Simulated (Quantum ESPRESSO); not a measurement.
Input and output of a self-consistent single point for GeTe (R3m, 2 atoms in the cell) (Quantum ESPRESSO).

Method of the run: PBE, GBRV 1.5 ultrasoft (PBE) pseudopotentials (plane waves; Quantum ESPRESSO).

```
CELL_PARAMETERS angstrom
      2.14057     1.23586     3.75997
     -2.14057     1.23586     3.75997
      0.00000    -2.47172     3.75997
ATOMIC_POSITIONS crystal
  Ge 0.99223 0.99223 0.99223
  Te 0.52878 0.52878 0.52878
```

Reference input (self-consistent single point, DFT, PBE, plane waves, GBRV 1.5 ultrasoft (PBE) pseudopotentials): ecutwfc = 50 Ry; ecutrho = 250 Ry; occupations = fixed; potentials = {Ge: ge_pbe_v1.4.uspp.F.UPF, Te: te_pbe_v1.uspp.F.UPF}; K_POINTS = automatic 9 9 9 0 0 0; nbnd = 12; conv_thr = 1e-09 Ry; mixing_beta = 0.4. This run's input differs from it in these lines:

```diff
@@ -12,4 +12,4 @@
    ntyp = 2,
-   ecutwfc = 50,
-   ecutrho = 250,
+   ecutwfc = 30,
+   ecutrho = 150,
    occupations = 'fixed',
```

Log, with long lists cut:

```
     Self-consistent Calculation

     iteration #  1     ecut=    30.00 Ry     beta= 0.40

     Threshold (ethr) on eigenvalues was too large:
     Diagonalizing with lowered threshold

     total energy              =    -240.14492879 Ry
     estimated scf accuracy    <       0.01038011 Ry

     iteration #  2     ecut=    30.00 Ry     beta= 0.40

     total energy              =    -240.14620474 Ry
     estimated scf accuracy    <       0.00213511 Ry

     iteration #  3     ecut=    30.00 Ry     beta= 0.40

     total energy              =    -240.14631846 Ry
     estimated scf accuracy    <       0.00054644 Ry

   [... 4 blocks of this kind left out ...]

     iteration #  8     ecut=    30.00 Ry     beta= 0.40

     total energy              =    -240.14634915 Ry
     estimated scf accuracy    <          8.6E-09 Ry

     iteration #  9     ecut=    30.00 Ry     beta= 0.40
     End of self-consistent calculation

     highest occupied, lowest unoccupied level (ev):     6.1267    6.8834

!    total energy              =    -240.14634915 Ry
     estimated scf accuracy    <          5.0E-10 Ry

     convergence has been achieved in   9 iterations

     Forces acting on atoms (cartesian axes, Ry/au):

     atom    1 type  1   force =     0.00000000    0.00000000   -0.00221524
     atom    2 type  2   force =     0.00000000    0.00000000    0.00221524

     Total force =     0.003133     Total SCF correction =     0.000005

          total   stress  (Ry/bohr**3)                   (kbar)     P=      -73.13
  -0.00050239  -0.00000000  -0.00000000          -73.90       -0.00       -0.00
   0.00000000  -0.00050239   0.00000000            0.00      -73.90        0.00
   0.00000000   0.00000000  -0.00048663            0.00        0.00      -71.59

   JOB DONE.
```

The run converged in 9 iterations. Against the reference run the free energy rises by 111 meV/atom, the pressure goes from -1.83 to -7.31 GPa, the largest force hardly changes (0.058 to 0.057 eV/Å) and the gap on the mesh moves little (0.756 to 0.757 eV).

The starting cell comes from a database of computed structures (which also holds hypothetical and non-ambient phases and stackings), without a prior relaxation at this level. Its lattice was rescaled by a random factor within 2.5 % of one. Spin-orbit coupling is off. At the lowered cutoff the pressure carries the error of an incomplete plane-wave basis.
